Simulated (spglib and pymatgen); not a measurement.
```cif
data_Al2Cu6
_chemical_formula_sum 'Al2 Cu6'
_space_group_name_H-M_alt 'P63/mmc'
_space_group_IT_number 194
_space_group_name_Hall '-P 6c 2c'
_cell_length_a 5.13792
_cell_length_b 5.13792
_cell_length_c 4.20614
_cell_angle_alpha 90.000
_cell_angle_beta 90.000
_cell_angle_gamma 120.000
loop_
_atom_site_label
_atom_site_type_symbol
_atom_site_symmetry_multiplicity
_atom_site_Wyckoff_symbol
_atom_site_fract_x
_atom_site_fract_y
_atom_site_fract_z
_atom_site_occupancy
Al1 Al 2 d 0.66667 0.33333 0.25000 1
Cu1 Cu 6 h 0.16554 0.33107 0.25000 1
```

Problem. Describe the stacking of atomic layers parallel to (101) and the surface mesh of an ideal cut.

Solution. Surface mesh 5.138 Å × 6.640 Å, angle 112.8°, area 31.46 Å². The stacking repeats (up to a lateral shift) every 3.057 Å. Layers (atoms within 0.1 Å grouped), per mesh:

| layer | height (Å) | atoms | gap to next (Å) |
|---|---|---|---|
| 1 | 0.00 | Cu2 | 0.52 |
| 2 | 0.52 | Cu2 | 1.02 |
| 3 | 1.54 | Al Cu | 0.50 |
| 4 | 2.04 | Cu Al | 1.02 |

Structure: Materials Project mp-1183216, relaxed with DFT. (spglib and pymatgen; tolerance 0.01 Å.)
